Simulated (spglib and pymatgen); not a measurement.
A powder of Nd₂FeSi₂Ru is tetragonal.

Simulated powder pattern, Cu Kα, λ = 1.54184 Å (kinematic, ideal powder, no thermal factors, no anomalous dispersion; the 18 strongest lines at most, above 1 %, up to 2θ = 90°):

```csv
2θ (°),I/Imax (%)
12.73,16
24.92,100
30.35,22
33.03,70
33.58,75
38.86,25
40.13,91
43.45,64
50.74,30
56.00,34
57.45,25
59.69,28
63.13,20
73.12,13
74.69,23
75.63,13
76.66,13
77.49,25
```

Q: What lattice and cell parameters give these lines?

A: Centring P, a = 4.166 Å, b = 4.166 Å, c = 6.952 Å, α = 90.00°, β = 90.00°, γ = 90.00°. Lines: 12.73° (001), 24.92° (101), 30.35° (110), 33.03° (111), 33.58° (102), 38.86° (003), 40.13° (112), 43.45° (200), 50.74° (211), 56.00° (212), 57.45° (104), 59.69° (203), 63.13° (220), 73.12° (311), 74.69° (214), 75.63° (115), 76.66° (223), 77.49° (312). The structure behind the pattern has space group P-4m2 (No. 115); the lines alone need not fix it.

Structure: Materials Project mp-1220277, relaxed with DFT. Worked out with spglib and pymatgen to 0.01 Å.
